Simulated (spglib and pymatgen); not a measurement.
## CsAg(NO₃)₂: one structure

An unreduced description of a crystal follows.

```
CsAg(NO3)2
1.0
    6.74430     9.77424    -0.71290
   -9.82230   -18.03272    -5.55470
    1.94438    11.57951     1.91410
Ag Cs N O
2 2 4 12
Direct
  0.40493   0.61614   0.25195
  0.14093   0.71154   0.98795
  0.45233   0.25294   0.29935
  0.09353   0.07474   0.94055
  0.05273   0.48354   0.89975
  0.85183   0.00244   0.69885
  0.69403   0.32524   0.54105
  0.49313   0.84414   0.34015
  0.66113   0.78984   0.12635
  0.26653   0.53784   0.73175
  0.53713   0.94814   0.38415
  0.86533   0.07614   0.71235
  0.88473   0.53784   0.11355
  0.68053   0.25154   0.52755
  0.49903   0.15254   0.34605
  0.64533   0.75764   0.49235
  0.90053   0.57004   0.74755
  0.27933   0.78984   0.50815
  0.04683   0.17514   0.89385
  0.00873   0.37954   0.85575
```

Problem. Reduce this cell to its standard setting and name the space group.

Solution. Monoclinic, point group 2/m, Pearson symbol mS40; the primitive cell holds 20 atoms. Sites, in one of the equivalent choices of origin:

Space group C2/m (No. 12); a = 20.8480 Å, b = 5.7619 Å, c = 5.5917 Å, α = γ = 90.00°, β = 93.29°

```json
[
 {"atom": "Cs", "site": "4i", "symmetry": "m", "x": "0.0903", "y": "0.5000", "z": "0.2697"},
 {"atom": "Ag", "site": "4i", "symmetry": "m", "x": "0.1797", "y": "0.0000", "z": "0.8117"},
 {"atom": "N", "site": "4i", "symmetry": "m", "x": "0.2403", "y": "0.0000", "z": "0.3192"},
 {"atom": "N", "site": "4i", "symmetry": "m", "x": "0.0399", "y": "0.0000", "z": "0.7601"},
 {"atom": "O", "site": "4i", "symmetry": "m", "x": "0.2786", "y": "0.0000", "z": "0.1510"},
 {"atom": "O", "site": "4i", "symmetry": "m", "x": "0.1801", "y": "0.0000", "z": "0.2725"},
 {"atom": "O", "site": "8j", "symmetry": "1", "x": "0.4287", "y": "0.3091", "z": "0.2314"},
 {"atom": "O", "site": "4i", "symmetry": "m", "x": "0.0201", "y": "0.0000", "z": "0.2559"},
 {"atom": "O", "site": "4i", "symmetry": "m", "x": "0.2626", "y": "0.0000", "z": "0.5365"}
]
```

The structure is the DFT-relaxed one (GGA, GGA+U or r2SCAN) of Materials Project entry mp-558217. By spglib and pymatgen, symprec 0.01 Å.
